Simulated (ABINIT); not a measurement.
# A self-consistent single point of BaTe (Fm-3m, 2 atoms in the cell) with ABINIT

Method of the run: PBE, norm-conserving pseudopotentials (PseudoDojo nc-sr-05 PBE standard) (plane waves; ABINIT).

The input file:

```
# BaTe, PseudoDojo nc-sr-05 PBE standard
pp_dirpath "./"
pseudos "Ba.upf, Te.upf"
acell 9.3536671012 9.3536671012 9.3536671012
rprim
         0.0000000000    0.7071067812    0.7071067812
         0.7071067812    0.0000000000    0.7071067812
         0.7071067812    0.7071067812    0.0000000000
natom 2
ntypat 2
znucl 56 52
typat 1 2
xred
         0.0000000000    0.0000000000    0.0000000000
         0.5000000000    0.5000000000    0.5000000000
ecut 82 Ry
occopt 3
tsmear 0.00036749
nband 18
kptopt 1
ngkpt 8 8 8
nshiftk 1
shiftk 0 0 0
nstep 60
tolvrs 1.0e-12
prtwf 0
prtden 0
enunit 1
```

The program printed (abridged):

```
 Symmetries : space group Fm -3 m (#225); Bravais cF (face-center cubic)

 -outvars: echo values of preprocessed input variables --------
            acell      9.3536671012E+00  9.3536671012E+00  9.3536671012E+00 Bohr
             ecut      4.10000000E+01 Hartree
           enunit           1
              ixc     -101130
         kptrlatt        8    0    0      0    8    0      0    0    8
          kptrlen      7.48293368E+01
            natom           2
            nband          18
            ngfft          54      54      54
             nkpt          29
            nstep          60
             nsym          48
           ntypat           2
           occopt           3
            rprim      0.0000000000E+00  7.0710678120E-01  7.0710678120E-01
                       7.0710678120E-01  0.0000000000E+00  7.0710678120E-01
                       7.0710678120E-01  7.0710678120E-01  0.0000000000E+00
          spgroup         225
           tolvrs      1.00000000E-12
           tsmear      3.67490000E-04 Hartree
            typat      1  2
             xred      0.0000000000E+00  0.0000000000E+00  0.0000000000E+00
                       5.0000000000E-01  5.0000000000E-01  5.0000000000E-01
            znucl       56.00000   52.00000

== DATASET  1 ==================================================================

 Real(R)+Recip(G) space primitive vectors, cartesian coordinates (Bohr,Bohr^-1):
 R(1)=  0.0000000  6.6140414  6.6140414  G(1)= -0.0755967  0.0755967  0.0755967
 R(2)=  6.6140414  0.0000000  6.6140414  G(2)=  0.0755967 -0.0755967  0.0755967
 R(3)=  6.6140414  6.6140414  0.0000000  G(3)=  0.0755967  0.0755967 -0.0755967
 Unit cell volume ucvol=  5.7866968E+02 bohr^3
 Angles (23,13,12)=  6.00000000E+01  6.00000000E+01  6.00000000E+01 degrees

 getcut: wavevector=  0.0000  0.0000  0.0000  ngfft=  54  54  54
         ecut(hartree)=     41.000   => boxcut(ratio)=   2.00357

12 -101130 3 -1 1950                          pspcod,pspxc,lmax,lloc,mmax
     nproj     2     2     2     2

12 -101130 3 -1 1294                          pspcod,pspxc,lmax,lloc,mmax
     nproj     3     2     2     2

   1.55821194E+03                                ecore*ucvol(ha*bohr**3)

_setup2: Arith. and geom. avg. npw (full set) are    7256.432    7256.409

--- !BeginCycle
solver: {iscf: 7, nstep: 60, nline: 4, wfoptalg: 0, }
tolerances: {tolvrs: 1.00E-12, }
...

     iter   Etot(hartree)      deltaE(h)  residm     vres2
 ETOT  1  -132.19600438892    -1.322E+02 1.078E+00 1.591E+01
 ETOT  2  -132.91532651391    -7.193E-01 2.898E-02 3.684E+01
 ETOT  3  -132.91715891854    -1.832E-03 4.370E-03 9.226E+00
 ETOT  4  -132.91769471420    -5.358E-04 2.846E-03 2.448E-01
 ETOT  5  -132.91772325291    -2.854E-05 1.061E-03 9.834E-03
 ETOT  6  -132.91772664264    -3.390E-06 7.533E-04 1.906E-03
   [... 9 lines left out ...]
 ETOT 16  -132.91772752544    -7.702E-12 1.256E-04 9.866E-11
 ETOT 17  -132.91772752544     7.674E-13 5.539E-05 1.579E-11
 ETOT 18  -132.91772752544    -2.416E-12 9.314E-05 2.113E-11
 ETOT 19  -132.91772752544     1.506E-12 3.937E-05 2.130E-12
 ETOT 20  -132.91772752545    -8.384E-12 6.507E-05 7.441E-13

 At SCF step   20       vres2   =  7.44E-13 < tolvrs=  1.00E-12 =>converged.

 Cartesian components of stress tensor (hartree/bohr^3)
  sigma(1 1)= -2.68742404E-05  sigma(3 2)=  0.00000000E+00
  sigma(2 2)= -2.68742404E-05  sigma(3 1)=  0.00000000E+00
  sigma(3 3)= -2.68742404E-05  sigma(2 1)=  0.00000000E+00

 ----iterations are completed or convergence reached----

 reduced coordinates (array xred) for    2 atoms
       0.000000000000      0.000000000000      0.000000000000
       0.500000000000      0.500000000000      0.500000000000
 cartesian forces (eV/Angstrom) at end:
    1     -0.00000000000000    -0.00000000000000    -0.00000000000000
    2     -0.00000000000000    -0.00000000000000    -0.00000000000000
 frms,max,avg= 0.0000000E+00 0.0000000E+00   0.000E+00  0.000E+00  0.000E+00 e/A
 length scales=  9.353667101200  9.353667101200  9.353667101200 bohr
              =  4.949747446693  4.949747446693  4.949747446693 angstroms
 Fermi (or HOMO) energy (eV) =   4.58482   Average Vxc (eV)=  -8.58247
 Eigenvalues (   eV  ) for nkpt=  29  k points:
 kpt#   1, nband= 18, wtk=  0.00195, kpt=  0.0000  0.0000  0.0000 (reduced coord)
 -31.24267  -31.24267  -31.23360  -31.23360  -31.23360  -23.21802   -8.36074   -8.36074
  -8.36074   -5.77991    3.71252    3.71252    3.71252    6.68831    6.72574    6.72574
   6.72574    7.34290
 prteigrs : prtvol=0 or 1, do not print more k-points.

--- !EnergyTerms
comment             : Components of total free energy in Hartree
kinetic             :  6.34397262494727E+01
hartree             :  3.50209113148689E+01
xc                  : -3.11793432552341E+01
Ewald energy        : -7.48757563964596E+01
psp_core            :  2.69274852478062E+00
local_psp           : -1.02456542334218E+02
non_local_psp       : -2.55594716286570E+01
internal            : -1.32917727525447E+02
'-kT*entropy'       :  4.07674090354186E-16
total_energy        : -1.32917727525447E+02
total_energy_eV     : -3.61687530549382E+03
band_energy         : -1.48507787051019E+01
...

-Cartesian components of stress tensor (GPa)         [Pressure=  7.9067E-01 GPa]
- sigma(1 1)= -7.90667317E-01  sigma(3 2)=  0.00000000E+00
- sigma(2 2)= -7.90667317E-01  sigma(3 1)=  0.00000000E+00
- sigma(3 3)= -7.90667317E-01  sigma(2 1)=  0.00000000E+00

 Calculation completed.
```

The run converged in 20 iterations.

The starting cell has typed, rounded lattice constants, without a prior relaxation at this level.

Cost on one core of a shared machine: roughly 7 min.
